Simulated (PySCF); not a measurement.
C₂H₃BO₃. Atoms are numbered in the order given.

```xyz
9

O      1.3049     1.6101     0.0000
C      0.4217     0.8035     0.0000
C     -1.1146     0.9269     0.0000
O     -1.2705    -0.5094     0.0000
B      0.0716    -0.7886     0.0000
O      0.6287    -2.0050     0.0000
H     -1.5482     1.3885     0.9027
H     -1.5482     1.3885    -0.9027
H      1.5905    -1.9828     0.0000
```

Coordinates come from a PBE0-D3(BJ)/def2-SVP optimisation. This is a generated structure with no PubChem entry under its InChIKey; it may be hypothetical. One conformer was computed; it need not be the lowest.

Calculation: KT2/pcSseg-1 (PySCF).

GIAO shieldings, no solvent; atoms alike by connectivity are averaged. δ = σ(ref) − σ: ¹⁷O against H2O (σ = 330.4 ppm); ¹³C against TMS (σ = 185.1 ppm); ¹¹B against BF3 (σ = 89.8 ppm); ¹H against TMS (σ = 31.47 ppm), references at their B3LYP-D3(BJ)/def2-TZVP geometries, non-relativistic.

```json
[
 {"nucleus": "¹⁷O", "atoms": "O1", "count": "1", "δ (ppm)": "735.9"},
 {"nucleus": "¹⁷O", "atoms": "O4", "count": "1", "δ (ppm)": "196.3"},
 {"nucleus": "¹⁷O", "atoms": "O6", "count": "1", "δ (ppm)": "114.8"},
 {"nucleus": "¹³C", "atoms": "C2", "count": "1", "δ (ppm)": "218.4"},
 {"nucleus": "¹³C", "atoms": "C3", "count": "1", "δ (ppm)": "86.4"},
 {"nucleus": "¹¹B", "atoms": "B5", "count": "1", "δ (ppm)": "15.1"},
 {"nucleus": "¹H", "atoms": "H7, H8", "count": "2", "δ (ppm)": "4.78"},
 {"nucleus": "¹H", "atoms": "H9", "count": "1", "δ (ppm)": "3.96"}
]
```
